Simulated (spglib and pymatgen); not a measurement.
**HfOs in Pm-3m**

Space group Pm-3m (No. 221); a = 3.2435 Å, b = 3.2435 Å, c = 3.2435 Å, α = 90.00°, β = 90.00°, γ = 90.00°

| atom | site | symmetry | x | y | z |
|---|---|---|---|---|---|
| Hf | 1a | m-3m | 0.0000 | 0.0000 | 0.0000 |
| Os | 1b | m-3m | 0.5000 | 0.5000 | 0.5000 |

In a 2×2×2 supercell of the conventional cell, repeated periodically, the Os atom at (0.5000, 0.5000, 0.5000) of the first cell is replaced by Sc; no atom relaxes.

### Question
Which space group has the crystal after this change?

### Answer
Cubic, point group m-3m (order 48, from 48), Pearson symbol cP16. Sites in one of the equivalent settings:

Space group Pm-3m (No. 221); a = b = c = 6.4869 Å, α = β = γ = 90.00°

```csv
atom,site,symmetry,x,y,z
Hf,8g,.3m,0.2500,0.2500,0.2500
Sc,1a,m-3m,0.0000,0.0000,0.0000
Os,3d,4/mm.m,0.0000,0.0000,0.5000
Os,3c,4/mm.m,0.0000,0.5000,0.5000
Os,1b,m-3m,0.5000,0.5000,0.5000
```

The structure is the DFT-relaxed one (GGA, GGA+U or r2SCAN) of Materials Project entry mp-11452. Worked out with spglib and pymatgen to 0.01 Å.
